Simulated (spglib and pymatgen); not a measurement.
Space group R-3, hexagonal axes (No. 148); a = 10.5855 Å, b = 10.5855 Å, c = 9.8157 Å, α = 90.00°, β = 90.00°, γ = 120.00°

| atom | site | symmetry | x | y | z |
|---|---|---|---|---|---|
| Pr | 3a | -3. | 0.0000 | 0.0000 | 0.0000 |
| Pr | 18f | 1 | 0.2837 | 0.4072 | 0.0154 |
| O | 18f | 1 | 0.2197 | 0.1724 | 0.1060 |
| O | 18f | 1 | 0.0403 | 0.2215 | 0.3993 |

**Question.** List the spots of the zero-order Laue zone for the beam along [010].

**Answer.** one of each Friedel pair, out to 0.65 1/Å (kinematic intensities, thin crystal, no double diffraction; above 0.5 % of the strongest):

| hkl | g (1/Å) | d (Å) | I (%) |
|---|---|---|---|
| 1 0 -2 | 0.231 | 4.327 | 3.1 |
| 003 | 0.306 | 3.272 | 100 |
| 300 | 0.327 | 3.056 | 0.6 |
| 104 | 0.422 | 2.370 | 3.2 |
| 303 | 0.448 | 2.233 | 4.4 |
| 401 | 0.448 | 2.232 | 2.5 |
| 2 0 -4 | 0.462 | 2.163 | 1.9 |
| 4 0 -2 | 0.482 | 2.077 | 0.6 |
| 1 0 -5 | 0.521 | 1.920 | 2.0 |
| 205 | 0.554 | 1.805 | 1.6 |
| 404 | 0.597 | 1.675 | 4.3 |
| 006 | 0.611 | 1.636 | 11 |
| 600 | 0.654 | 1.528 | 0.9 |

Coordinates from mp-22671 of the Materials Project (computed, not measured). Worked out with spglib and pymatgen to 0.01 Å.
